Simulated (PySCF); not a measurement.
Gas-phase reaction: 2 F2 + C2H4 = 2 CH2F2

Method: PySCF energies plus ideal-gas RRHO corrections (1 bar). 'Table' is the NASA 1993 thermochemical table (part measured, part estimated). † marks an energy on the PBE0/def2-TZVP geometry and frequencies. MP2 freezes the core. All species are closed-shell singlets. MP2 isn't extrapolated to the basis-set limit. The table's entry may be an old estimate for CH2F2 (not checked at source).

MP2/def2-SVP† gives ΔH°(298 K) = -1000.2 kJ.

**Question.** What does M06-2X/def2-TZVP† give, and where does the table lie?

**Answer.** M06-2X/def2-TZVP†: -1010.9 kJ. Table: -957.9 kJ.
